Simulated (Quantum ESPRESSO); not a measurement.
```xyz
10
Lattice="0.0000 5.8093 5.6368 5.8093 0.0000 5.6368 5.8093 5.8093 0.0000" Properties=species:S:1:pos:R:3 pbc="T T T"
Rb     8.7140     8.7140     8.4552
Rb     2.9047     2.9047     2.8184
Rb     5.8093     5.8093     5.6368
Bi     0.0000     0.0000     0.0000
Cl     2.7156     5.8093     5.6368
Cl     8.9031     5.8093     5.6368
Cl     5.8093     2.7156     5.6368
Cl     5.8093     8.9031     5.6368
Cl     5.8093     5.8093     2.6673
Cl     5.8093     5.8093     8.6063
```
The cell was made here from a computed Materials Project entry: strained by -2 % along the cube axis and by +1 % across it, atoms relaxed (PBE without dispersion, pw.x of a modified build of Quantum ESPRESSO, symmetry kept). The parent is Rb3BiCl6 in Fm-3m; whether this form has been observed was not checked. Stability against distortions was not tested.

A lattice sum over point charges, one formal value an element (Rb +1, Bi +3, Cl -1), with no Sternheimer factor, costs far less than a self-consistent run. Taken along the main axis of each site's self-consistent tensor, it gives:

```tsv
site	V along that axis, point charges (a.u.)
Rb2 (atom 3)	-0.002
Bi (atom 4)	-0.002
Cl1 (atoms 5, 6, 7, 8)	0.038
Cl2 (atoms 9, 10)	0.042
```

### Question
How do the values of a PBE PAW density (pw.x of Quantum ESPRESSO, JTH datasets) with the all-electron reconstruction of Petrilli and co-workers compare?

### Answer
```tsv
site	Vzz, PAW (a.u.)	PAW over point charges
Rb2	-0.206	–
Bi	-0.564	–
Cl1	0.824	22
Cl2	0.776	18
```
  Cores are frozen. Against all-electron runs on small test molecules, this scheme's |Vzz| missed by −3 to −9 % on Cl. Rb, Bi had no test against all-electron runs. Spin–orbit coupling is left out, a limit on Bi.
